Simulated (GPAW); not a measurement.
**Screening of a field by 2H-TaOS monolayer**

Wanted: the out-of-plane polarisability of 2H-TaOS monolayer.

Program: GPAW 26.7.0. Level of theory: GPAW, PAW setups; layer in a repeated cell with vacuum, relaxation of atoms and in-plane cell, in the first sound run; inputs show where later runs differ. Results are calculated unless marked as measured.

### Step 1. Starting point

The cell holds 3 atoms: 1 S, 1 Ta and 1 O. Cell: a = 3.182 Å, b = 3.182 Å, c = 21.068 Å, α = 90.0°, β = 90.0°, γ = 120.0°. Vacuum lies along c.

As a file:

```
S Ta O
1.0
     3.18206    0.00000    0.00000
    -1.59103    2.75574    0.00000
     0.00000    0.00000   21.06820
S Ta O
1 1 1
Direct
  0.33333 0.66667 0.42718
  0.00000 0.00000 0.51451
  0.33333 0.66667 0.57281
```

### Step 2. Relaxation

Forces are removed first; all later runs use this geometry.

Contents of run.py:

```python
import json
import numpy as np
from ase import Atoms
from ase.filters import FrechetCellFilter
from ase.optimize import BFGS
from gpaw import GPAW, PW

slab = Atoms(
    ['S', 'Ta', 'O'],
    positions=[
        [-0.00000, 1.83716, 9.00000],
        [0.00000, 0.00000, 10.83979],
        [-0.00000, 1.83716, 12.06818]],
    cell=[[3.18206, 0.0, 0.0], [-1.59103, 2.75574, 0.0], [0.0, 0.0, 21.0682]],
    pbc=[True, True, True])

slab.calc = GPAW(mode=PW(600), xc='PBE', kpts={'size': (12, 12, 1), 'gamma': True},
                 occupations={'name': 'fermi-dirac', 'width': 0.05}, nbands='160%',
                 convergence={'density': 1e-05}, maxiter=200,
                 symmetry={'tolerance': 1e-3}, txt='slab.txt')
result = {}
# The in-plane cell is free; stress needs a cell that repeats along all three vectors
path = []
opt = BFGS(FrechetCellFilter(slab, mask=[1, 1, 0, 0, 0, 1]), maxstep=0.2)
opt.attach(lambda: path.append((slab.get_potential_energy(), slab.positions.tolist(), slab.get_forces().tolist())))
result['relaxed'] = bool(opt.run(fmax=0.02, steps=45))
result['path'] = path
result['cell'] = slab.cell.tolist()
print('in-plane lattice', slab.cell.cellpar().round(4)[[0, 1, 5]])
energy = slab.get_potential_energy()
fermi = slab.calc.get_fermi_level()
v = slab.calc.get_electrostatic_potential().mean((0, 1)) - fermi
n = slab.calc.get_pseudo_density().mean((0, 1))
L = slab.cell[2, 2]
z = np.arange(len(v)) * L / len(v)
low, high = slab.positions[:, 2].min(), slab.positions[:, 2].max()
below, above = np.interp([low - 6.8, high + 6.8], z, v)
slopes = [np.interp(x, z, np.gradient(v, z)) for x in (low - 6.8, high + 6.8)]
eps = np.array([[slab.calc.get_eigenvalues(k, s) for k in range(len(slab.calc.get_ibz_k_points()))]
                for s in range(slab.calc.get_number_of_spins())]) - fermi
top, bottom = eps[eps < 0].max(), eps[eps > 0].min()
dipole = slab.get_dipole_moment()[2]
print(f'energy {energy:.4f} eV, Fermi level {fermi:.4f} eV, dipole {dipole:.5f} e A')
print(f'potential 6.8 A off the faces, from the Fermi level: lower {below:.4f} eV, upper {above:.4f} eV')
print(f'slope of the potential there: lower {slopes[0]:.5f}, upper {slopes[1]:.5f} eV/A')
print(f'nearest levels on the mesh: {top:.4f} and {bottom:.4f} eV')
print('magnetic moment', round(slab.get_magnetic_moment(), 3))
result.update(energy=energy, fermi=fermi, dipole=dipole, below=below, above=above, slopes=slopes, edges=[top, bottom],
              z=z.tolist(), v=v.tolist(), n=n.tolist(), positions=slab.positions.tolist(),
              forces=slab.get_forces(apply_constraint=False).tolist(), moments=slab.get_magnetic_moments().tolist())
json.dump(result, open('result.json', 'w'))
```

On the command line:

```bash
> OMP_NUM_THREADS=1 OPENBLAS_NUM_THREADS=1 python run.py
```

Output:

```text
Step          Energy          fmax
BFGS:    0      -23.419599        2.950683
BFGS:    1      -23.659364        2.327113
BFGS:    2      -23.901211        0.905059
BFGS:    3      -23.945785        0.249166
BFGS:    4      -23.948284        0.163733
BFGS:    5      -23.951331        0.145759
BFGS:    6      -23.955152        0.070201
BFGS:    7      -23.956996        0.025956
BFGS:    8      -23.957347        0.007315
in-plane lattice [  3.1364   3.1364 120.    ]
energy -23.9430 eV, Fermi level -2.4199 eV, dipole -0.01330 e A
potential 6.8 A off the faces, from the Fermi level: lower 5.8917 eV, upper 5.9546 eV
slope of the potential there: lower -0.01326, upper -0.01335 eV/A
nearest levels on the mesh: -0.0253 and 0.0468 eV
magnetic moment 0.0
```

The job ended after 6.1 min (1 thread of Intel Xeon Platinum 8488C (Sapphire Rapids), shared host; peak memory 0.34 GiB).

Numbers from this step:

* dipole along the normal: -0.01330 e·Å
* levels nearest the Fermi level on the mesh: -0.02534, 0.04677 eV from the Fermi level

The electrostatic potential energy of an electron (without an applied field's), less the Fermi level, planar mean by z:

z (Å), electrostatic potential energy of an electron (without an applied field's), less the Fermi level, planar mean (eV) and a bar from the least value:
```
      0.0        5.9 ##############################
      0.5        5.9 ##############################
      1.0        5.9 ##############################
      1.5        5.9 ##############################
      2.0        5.9 ##############################
      2.5        5.9 ##############################
      3.0        5.9 ##############################
      3.5        5.9 ##############################
      4.0        5.9 ##############################
      4.5        5.9 ##############################
      5.0        5.9 ##############################
      5.5        5.8 ##############################
      6.0        5.8 ##############################
      6.5        5.8 ##############################
      7.0        5.8 ##############################
      7.5        5.6 ##############################
      8.0        4.5 ############################
      8.5       -0.5 #######################
      9.0      -16.0 #######
      9.5      -11.4 ############
     10.0       -5.9 #################
     10.5      -18.1 ####
     11.0      -22.3 
     11.5      -11.0 ############
     12.0       -9.6 #############
     12.5        2.9 ###########################
     13.0        5.5 #############################
     13.5        5.9 ##############################
     14.0        6.0 ##############################
     14.5        6.0 ##############################
     15.0        6.0 ##############################
     15.5        6.0 ##############################
     16.0        6.0 ##############################
     16.5        6.0 ##############################
     17.0        6.0 ##############################
     17.5        6.0 ##############################
     18.0        6.0 ##############################
     18.5        6.0 ##############################
     19.0        6.0 ##############################
     19.5        5.9 ##############################
     20.0        5.9 ##############################
     20.5        5.9 ##############################
```

Table of pseudo valence density, planar mean by z:

```tsv
z (Å)	pseudo valence density, planar mean (e/Å³)
6.0	1.2e-4
6.5	5.9e-4
7.0	0.00298
7.5	0.0153
8.0	0.0761
8.5	0.281
9.0	0.412
9.5	0.515
10.0	0.467
10.5	0.934
11.0	1.24
11.5	0.784
12.0	0.846
12.5	0.252
13.0	0.0369
13.5	0.00587
14.0	0.00100
14.5	1.8e-4
15.0	3.1e-5
```

The relaxation lowered the energy of the cell by 0.538 eV (energies extrapolated to zero smearing; the optimiser's log prints free energies). The largest force left on a free atom is 0.0073 eV/Å.

### Step 3. Plane waves, PBE

With the geometry fixed, the planar mean of the potential gives the vacuum level on each side.

This step: GPAW, PAW setups; slab in vacuum (GPAW 26.7.0).

The cell differs from the one that the last finished run ended in (c 21.068 → 20.749 Å).

run.py, as its differences from that of step 2:

```diff
@@ -3,4 +3,2 @@
 from ase import Atoms
-from ase.filters import FrechetCellFilter
-from ase.optimize import BFGS
 from gpaw import GPAW, PW
@@ -10,21 +8,14 @@
     positions=[
-        [-0.00000, 1.83716, 9.00000],
-        [0.00000, 0.00000, 10.83979],
-        [-0.00000, 1.83716, 12.06818]],
-    cell=[[3.18206, 0.0, 0.0], [-1.59103, 2.75574, 0.0], [0.0, 0.0, 21.0682]],
-    pbc=[True, True, True])
+        [0.00000, 1.81080, 9.00000],
+        [-0.00000, -0.00000, 10.66577],
+        [0.00000, 1.81080, 11.74930]],
+    cell=[[3.13641, 0.0, 0.0], [-1.5682, 2.7162, 0.0], [0.0, 0.0, 20.7493]],
+    pbc=[True, True, False])
 
-slab.calc = GPAW(mode=PW(600), xc='PBE', kpts={'size': (12, 12, 1), 'gamma': True},
+slab.calc = GPAW(mode=PW(500), xc='PBE', kpts={'size': (12, 12, 1), 'gamma': True},
                  occupations={'name': 'fermi-dirac', 'width': 0.05}, nbands='160%',
                  convergence={'density': 1e-05}, maxiter=200,
+                 poissonsolver={'dipolelayer': 'xy'},
                  symmetry={'tolerance': 1e-3}, txt='slab.txt')
 result = {}
-# The in-plane cell is free; stress needs a cell that repeats along all three vectors
-path = []
-opt = BFGS(FrechetCellFilter(slab, mask=[1, 1, 0, 0, 0, 1]), maxstep=0.2)
-opt.attach(lambda: path.append((slab.get_potential_energy(), slab.positions.tolist(), slab.get_forces().tolist())))
-result['relaxed'] = bool(opt.run(fmax=0.02, steps=45))
-result['path'] = path
-result['cell'] = slab.cell.tolist()
-print('in-plane lattice', slab.cell.cellpar().round(4)[[0, 1, 5]])
 energy = slab.get_potential_energy()
```

Output:

```text
energy -23.5985 eV, Fermi level -2.3658 eV, dipole -0.01032 e A
potential 6.8 A off the faces, from the Fermi level: lower 5.8167 eV, upper 6.0325 eV
slope of the potential there: lower -0.00079, upper 0.00053 eV/A
nearest levels on the mesh: -0.0252 and 0.0466 eV
magnetic moment 0.0
```

The job ended after 65 s (1 thread; peak memory 0.22 GiB).

This step gave:

```yaml
dipole_along_the_normal: -0.01032 e·Å
levels_nearest_the_fermi_level_on_the_mesh: -0.02521, 0.04664 eV from the Fermi level
upper_work_function: 6.032 eV
lower_work_function: 5.817 eV
```

Table of electrostatic potential energy of an electron (without an applied field's), less the Fermi level, planar mean by z:

```tsv
z (Å)	electrostatic potential energy of an electron (without an applied field's), less the Fermi level, planar mean (eV)
0	5.92
1	5.82
2	5.82
3	5.82
4	5.82
5	5.82
6	5.81
7	5.73
8	3.59
9	-19.0
10	-8.60
11	-18.4
12	-4.49
13	5.75
14	6.02
15	6.03
16	6.03
17	6.03
18	6.03
19	6.03
20	6.03
```

The pseudo valence density, planar mean by z:

z (Å), pseudo valence density, planar mean (e/Å³) and a bar:
```
        5       0.00 
        6       0.00 
        7       0.01 
        8       0.12 ####
        9       0.41 ############
       10       0.51 ###############
       11       1.02 ##############################
       12       0.67 ####################
       13       0.02 #
       14       0.00 
       15       0.00
```

The potential is flat to 7.9e-4 eV/Å where it is read, so the vacuum is wide enough.

### Step 4. In a field

A uniform field along the normal polarises the slab; the atoms stay fixed, so this is the electronic response alone.

run.py, as its differences from that of step 3:

```diff
@@ -4,2 +4,3 @@
 from gpaw import GPAW, PW
+from gpaw.external import ConstantElectricField
 
@@ -18,2 +19,3 @@
                  poissonsolver={'dipolelayer': 'xy'},
+                 external=ConstantElectricField(-0.2, [0, 0, 1]),
                  symmetry={'tolerance': 1e-3}, txt='slab.txt')
```

Output:

```text
energy -23.6047 eV, Fermi level -2.3356 eV, dipole -0.05017 e A
potential 6.8 A off the faces, from the Fermi level: lower 5.3516 eV, upper 6.4179 eV
slope of the potential there: lower -0.00079, upper 0.00053 eV/A
nearest levels on the mesh: -0.0246 and 0.0451 eV
magnetic moment 0.0
```

Elapsed: 4 min, on 1 thread; peak memory 0.4 GiB.

Numbers from this step:

- dipole along the normal: -0.05017 e·Å
- levels nearest the Fermi level on the mesh: -0.02455, 0.04507 eV from the Fermi level
- potential below the slab, the applied field's own ramp left out: 5.352 eV from the Fermi level
- potential above the slab, the applied field's own ramp left out: 6.418 eV from the Fermi level

Electrostatic potential energy of an electron (without an applied field's), less the Fermi level, planar mean against z:

z (Å), electrostatic potential energy of an electron (without an applied field's), less the Fermi level, planar mean (eV) and a bar from the least value:
```
      0.0        5.9 #############################
      0.5        5.4 #############################
      1.0        5.4 #############################
      1.5        5.4 #############################
      2.0        5.4 #############################
      2.5        5.4 #############################
      3.0        5.4 #############################
      3.5        5.4 #############################
      4.0        5.4 #############################
      4.5        5.4 #############################
      5.0        5.4 #############################
      5.5        5.3 #############################
      6.0        5.3 #############################
      6.5        5.3 #############################
      7.0        5.3 #############################
      7.5        4.9 ############################
      8.0        3.2 ###########################
      8.5       -4.7 ##################
      9.0      -19.2 ###
      9.5       -7.4 ################
     10.0       -8.7 ##############
     10.5      -22.3 
     11.0      -18.2 ####
     11.5      -10.6 ############
     12.0       -4.2 ###################
     12.5        4.7 ############################
     13.0        6.1 ##############################
     13.5        6.4 ##############################
     14.0        6.4 ##############################
     14.5        6.4 ##############################
     15.0        6.4 ##############################
     15.5        6.4 ##############################
     16.0        6.4 ##############################
     16.5        6.4 ##############################
     17.0        6.4 ##############################
     17.5        6.4 ##############################
     18.0        6.4 ##############################
     18.5        6.4 ##############################
     19.0        6.4 ##############################
     19.5        6.4 ##############################
     20.0        6.4 ##############################
     20.5        6.2 ##############################
```

Force by atom:

```tsv
atom	x (eV/Å)	y (eV/Å)	z (eV/Å)	size
S1	0.0000	0.0000	0.0070	0.0070
Ta2	0.0000	0.0000	-0.0864	0.0864
O3	0.0000	0.0000	0.0345	0.0345
```

The dipole is now -0.0502 e Å, against -0.010 in the run without a field.

### Step 5. Field on

run.py, as its differences from that of step 4:

```diff
@@ -19,3 +19,3 @@
                  poissonsolver={'dipolelayer': 'xy'},
-                 external=ConstantElectricField(-0.2, [0, 0, 1]),
+                 external=ConstantElectricField(-0.1, [0, 0, 1]),
                  symmetry={'tolerance': 1e-3}, txt='slab.txt')
```

Output:

```text
energy -23.6006 eV, Fermi level -2.3504 eV, dipole -0.03016 e A
potential 6.8 A off the faces, from the Fermi level: lower 5.5837 eV, upper 6.2248 eV
slope of the potential there: lower -0.00079, upper 0.00053 eV/A
nearest levels on the mesh: -0.0249 and 0.0458 eV
magnetic moment 0.0
```

Elapsed: 4.1 min, on 1 thread; peak memory 0.4 GiB.

Numbers from this step:

```yaml
dipole_along_the_normal: -0.03016 e·Å
levels_nearest_the_fermi_level_on_the_mesh: -0.02487, 0.04584 eV from the Fermi level
potential_below_the_slab_the_applied_field_s_own_ramp_left_out: 5.584 eV from the Fermi level
potential_above_the_slab_the_applied_field_s_own_ramp_left_out: 6.225 eV from the Fermi level
```

Table of electrostatic potential energy of an electron (without an applied field's), less the Fermi level, planar mean by z:

z (Å), electrostatic potential energy of an electron (without an applied field's), less the Fermi level, planar mean (eV) and a bar from the least value:
```
      0.0        5.9 ##############################
      0.5        5.6 #############################
      1.0        5.6 #############################
      1.5        5.6 #############################
      2.0        5.6 #############################
      2.5        5.6 #############################
      3.0        5.6 #############################
      3.5        5.6 #############################
      4.0        5.6 #############################
      4.5        5.6 #############################
      5.0        5.6 #############################
      5.5        5.6 #############################
      6.0        5.6 #############################
      6.5        5.6 #############################
      7.0        5.5 #############################
      7.5        5.1 #############################
      8.0        3.4 ###########################
      8.5       -4.6 ###################
      9.0      -19.1 ###
      9.5       -7.3 ################
     10.0       -8.6 ##############
     10.5      -22.3 
     11.0      -18.3 ####
     11.5      -10.7 ############
     12.0       -4.3 ###################
     12.5        4.5 ############################
     13.0        5.9 ##############################
     13.5        6.2 ##############################
     14.0        6.2 ##############################
     14.5        6.2 ##############################
     15.0        6.2 ##############################
     15.5        6.2 ##############################
     16.0        6.2 ##############################
     16.5        6.2 ##############################
     17.0        6.2 ##############################
     17.5        6.2 ##############################
     18.0        6.2 ##############################
     18.5        6.2 ##############################
     19.0        6.2 ##############################
     19.5        6.2 ##############################
     20.0        6.2 ##############################
     20.5        6.1 ##############################
```

The dipole is now -0.0302 e Å, against -0.010 in the run without a field.

### Step 6. Field on

run.py, as its differences from that of step 5:

```diff
@@ -19,3 +19,3 @@
                  poissonsolver={'dipolelayer': 'xy'},
-                 external=ConstantElectricField(-0.1, [0, 0, 1]),
+                 external=ConstantElectricField(-0.05, [0, 0, 1]),
                  symmetry={'tolerance': 1e-3}, txt='slab.txt')
```

Output:

```text
energy -23.5993 eV, Fermi level -2.3580 eV, dipole -0.02015 e A
potential 6.8 A off the faces, from the Fermi level: lower 5.7000 eV, upper 6.1285 eV
slope of the potential there: lower -0.00079, upper 0.00053 eV/A
nearest levels on the mesh: -0.0250 and 0.0462 eV
magnetic moment 0.0
```

It took 4.1 min on 1 thread; peak memory 0.41 GiB.

### Step 7. Field on

run.py, as its differences from that of step 6:

```diff
@@ -19,3 +19,3 @@
                  poissonsolver={'dipolelayer': 'xy'},
-                 external=ConstantElectricField(-0.05, [0, 0, 1]),
+                 external=ConstantElectricField(0.05, [0, 0, 1]),
                  symmetry={'tolerance': 1e-3}, txt='slab.txt')
```

Output:

```text
energy -23.5982 eV, Fermi level -2.3736 eV, dipole -0.00012 e A
potential 6.8 A off the faces, from the Fermi level: lower 5.9334 eV, upper 5.9364 eV
slope of the potential there: lower -0.00079, upper 0.00053 eV/A
nearest levels on the mesh: -0.0254 and 0.0470 eV
magnetic moment 0.0
```

It took 4 min on 1 thread; peak memory 0.4 GiB.

Electrostatic potential energy of an electron (without an applied field's), less the Fermi level, planar mean against z:

```tsv
z (Å)	electrostatic potential energy of an electron (without an applied field's), less the Fermi level, planar mean (eV)
0.0	5.94
0.5	5.93
1.0	5.93
1.5	5.93
2.0	5.93
2.5	5.93
3.0	5.93
3.5	5.93
4.0	5.93
4.5	5.93
5.0	5.93
5.5	5.93
6.0	5.93
6.5	5.91
7.0	5.84
7.5	5.48
8.0	3.69
8.5	-4.30
9.0	-18.9
9.5	-7.19
10.0	-8.58
10.5	-22.3
11.0	-18.4
11.5	-10.9
12.0	-4.56
12.5	4.24
13.0	5.66
13.5	5.89
14.0	5.93
14.5	5.93
15.0	5.94
15.5	5.94
16.0	5.94
16.5	5.94
17.0	5.94
17.5	5.94
18.0	5.94
18.5	5.94
19.0	5.94
19.5	5.94
20.0	5.94
20.5	5.94
```

[end of part 1 of 2]

[Logs are printed without paths, hosts, clocks, repeated set-up lines and the standing remarks that a program may print on its own settings, such as how far it seeks lower states.]

[Hosts, paths, dates, database ids (printed as entryN), source tags and the programs' standing remarks are cut or masked in the printed files.]
